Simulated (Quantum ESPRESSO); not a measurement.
Field gradients of NaPH₆ from the PAW reconstruction of the field gradient on a scalar-relativistic PBE ground state (a modified build of Quantum ESPRESSO, JTH datasets). The input of pw.x:

```
&CONTROL
  calculation = 'scf'
  prefix = 'x'
  pseudo_dir = './pseudo'
  outdir = './out'
  tprnfor = .true.
/
&SYSTEM
  ibrav = 0
  nat = 8
  ntyp = 3
  ecutwfc = 60
  ecutrho = 240
  occupations = 'fixed'
  nbnd = 14
/
&ELECTRONS
  conv_thr = 1e-11
/
ATOMIC_SPECIES
Na 22.990 Na.GGA_PBE-JTH.UPF
H 1.008 H.GGA_PBE-JTH.UPF
P 30.974 P.GGA_PBE-JTH.UPF
CELL_PARAMETERS angstrom
    0.000000000000     3.715960000000     3.715960000000
    3.715960000000     0.000000000000     3.715960000000
    3.715960000000     3.715960000000     0.000000000000
ATOMIC_POSITIONS crystal
Na     0.500000000000     0.500000000000     0.500000000000
H      0.799520000000     0.200480000000     0.799520000000
H      0.200480000000     0.799520000000     0.200480000000
H      0.799520000000     0.200480000000     0.200480000000
H      0.200480000000     0.799520000000     0.799520000000
H      0.799520000000     0.799520000000     0.200480000000
H      0.200480000000     0.200480000000     0.799520000000
P      0.000000000000     0.000000000000    -0.000000000000
K_POINTS automatic
5 5 5 0 0 0
```
Geometry: a computed entry of the Materials Project; it was not checked against measured cells. It is NaPH6 in Fm-3m; whether this form has been observed was not checked. Stability against distortions was not tested.

Vzz is the sum of three terms, each taken along its main axis: the smooth valence density, the ions (nucleus and frozen core) with the augmentation charges of all other spheres, and the all-electron minus smooth density in the atom's own sphere. The split hangs on the datasets.  Cores are frozen. Against all-electron runs on small test molecules, this scheme's |Vzz| missed by −3 to +1 % on H.

```
site                        smooth valence density  ions and other spheres  own sphere  Vzz (a.u.)
--------------------------  ----------------------  ----------------------  ----------  ----------
H (atoms 2, 3, 4, 5, 6, 7)                  -0.469                   0.613         [?]         [?]
```

**Question.** Complete the blanks.

**Answer.** 
- H (atoms 2, 3, 4, 5, 6, 7), own sphere: -0.001
- H (atoms 2, 3, 4, 5, 6, 7), Vzz (a.u.): 0.143
